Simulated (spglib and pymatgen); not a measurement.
Total pair distribution g(r) of the ideal crystal, all pairs weighted alike, broadened by a Gaussian of σ = 0.08 Å:

```csv
r (Å),g(r)
1.9,0.00
2.0,0.18
2.1,1.39
2.2,2.41
2.3,0.98
2.4,0.10
2.5,0.00
2.6,0.00
2.7,0.00
2.8,0.02
2.9,0.41
3.0,1.89
3.1,3.21
3.2,2.93
3.3,1.34
3.4,1.28
3.5,1.72
3.6,1.63
3.7,0.95
3.8,0.27
3.9,0.21
4.0,0.99
4.1,1.77
4.2,1.43
4.3,0.69
4.4,0.54
4.5,0.49
4.6,0.81
4.7,1.07
4.8,0.89
4.9,0.71
5.0,0.59
5.1,0.67
5.2,0.58
5.3,0.44
5.4,0.68
5.5,1.37
5.6,1.57
5.7,1.05
5.8,0.84
5.9,1.12
6.0,1.33
```

Which structure gives this pair distribution?
A. CoPSe, Pbca (No. 61), a = 5.6003 Å, b = 5.6830 Å, c = 11.2326 Å, α = β = γ = 90.00°
B. Na2PSe3, Cmce (No. 64), a = 11.8159 Å, b = 13.2793 Å, c = 8.0217 Å, α = β = γ = 90.00°
C. Na3(VSe2)5, P1 (No. 1), a = 6.2004 Å, b = 8.4691 Å, c = 9.0853 Å, α = 114.54°, β = 96.60°, γ = 103.50°
D. Na2(TaSe2)3, R32, hexagonal axes (No. 155), a = b = 6.0697 Å, c = 45.6413 Å, α = β = 90.00°, γ = 120.00°

B, Na2PSe3, Cmce (No. 64), a = 11.8159 Å, b = 13.2793 Å, c = 8.0217 Å, α = β = γ = 90.00°

Other candidates: Na2(TaSe2)3, DFT-relaxed, Materials Project mp-1221424; CoPSe, DFT-relaxed, Materials Project mp-10368; Na3(VSe2)5, DFT-relaxed, Materials Project mp-675310.

Coordinates from mp-567228 of the Materials Project (computed, not measured). (spglib and pymatgen; tolerance 0.01 Å.)
